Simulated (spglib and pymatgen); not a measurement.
```yaml
crystal:
  lattice:
    - [5.14468, 0.00000, 0.00000]
    - [0.00000, 6.36895, 0.00000]
    - [0.00000, 0.00000, 7.08161]
  atoms:
    - { symbol: Na, position: [0.00000, 0.48230, 0.02780] }
    - { symbol: Na, position: [0.00000, 0.51770, 0.52780] }
    - { symbol: Sm, position: [0.50000, 0.13060, 0.32840] }
    - { symbol: Sm, position: [0.50000, 0.86940, 0.82840] }
    - { symbol: C, position: [0.50000, 0.58020, 0.24290] }
    - { symbol: C, position: [0.50000, 0.41980, 0.74290] }
    - { symbol: C, position: [0.00000, 0.03580, 0.99890] }
    - { symbol: C, position: [0.00000, 0.96420, 0.49890] }
    - { symbol: O, position: [0.00000, 0.14270, 0.41310] }
    - { symbol: O, position: [0.00000, 0.85730, 0.91310] }
    - { symbol: O, position: [0.28710, 0.48250, 0.28030] }
    - { symbol: O, position: [0.71290, 0.51750, 0.78030] }
    - { symbol: O, position: [0.71290, 0.48250, 0.28030] }
    - { symbol: O, position: [0.28710, 0.51750, 0.78030] }
    - { symbol: O, position: [0.22240, 0.12460, 0.03510] }
    - { symbol: O, position: [0.77760, 0.87540, 0.53510] }
    - { symbol: O, position: [0.77760, 0.12460, 0.03510] }
    - { symbol: O, position: [0.22240, 0.87540, 0.53510] }
    - { symbol: O, position: [0.50000, 0.23320, 0.66410] }
    - { symbol: O, position: [0.50000, 0.76680, 0.16410] }
```

### Question
Convert this structure to an XYZ file.

### Answer

```xyz
20
Lattice="5.1447 0.0000 0.0000 0.0000 6.3689 0.0000 0.0000 0.0000 7.0816" Properties=species:S:1:pos:R:3 pbc="T T T"
Na     0.0000     3.0717     0.1969
Na     0.0000     3.2972     3.7377
Sm     2.5723     0.8318     2.3256
Sm     2.5723     5.5372     5.8664
C      2.5723     3.6953     1.7201
C      2.5723     2.6737     5.2609
C      0.0000     0.2280     7.0738
C      0.0000     6.1409     3.5330
O      0.0000     0.9088     2.9254
O      0.0000     5.4601     6.4662
O      1.4770     3.0730     1.9850
O      3.6676     3.2959     5.5258
O      3.6676     3.0730     1.9850
O      1.4770     3.2959     5.5258
O      1.1442     0.7936     0.2486
O      4.0005     5.5754     3.7894
O      4.0005     0.7936     0.2486
O      1.1442     5.5754     3.7894
O      2.5723     1.4852     4.7029
O      2.5723     4.8837     1.1621
```

Coordinates from mp-1210126 of the Materials Project (computed, not measured). Analysis: spglib and pymatgen, 0.01 Å.
